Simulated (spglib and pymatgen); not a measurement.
Film: PrSiGe, Imma (No. 74), a = 4.1376 Å, b = 4.2331 Å, c = 15.4548 Å, α = β = γ = 90.00°.

Substrate: InP, F-43m (No. 216), a = b = c = 5.9039 Å, α = β = γ = 90.00°; face (001).

Task: Find a small coincidence cell for low-index faces of PrSiGe on InP (001), and its misfit.

Result: This is not unique; one that fits is lattice matching after Zur and McGill, cells up to 250 Å², about 3 % in length and 1 % in angle, strain as put on the film; geometry alone, chemistry at the interface ignored.

| film face | film meshes | substrate meshes | area (Å²) | side 1 (Å) | side 2 (Å) | angle (°) | strain 1 (%) | strain 2 (%) |
|---|---|---|---|---|---|---|---|---|
| (100) | 3 | 11 | 191.7 | 4.17 | 45.92 | 90.0 | -1.4 | -1.0 |
| (010) | 3 | 11 | 191.7 | 4.17 | 45.92 | 90.0 | +0.9 | -1.0 |
| (001) | 1 | 1 | 17.4 | 4.17 | 4.17 | 90.0 | +0.9 | -1.4 |
| (110) | 5 | 13 | 226.6 | 5.90 | 38.49 | 85.6 | -0.3 | -0.7 |

InP: Structure: Materials Project mp-20351, relaxed with DFT.

Structure: Materials Project mp-1077510, relaxed with DFT. (spglib and pymatgen; tolerance 0.01 Å.)
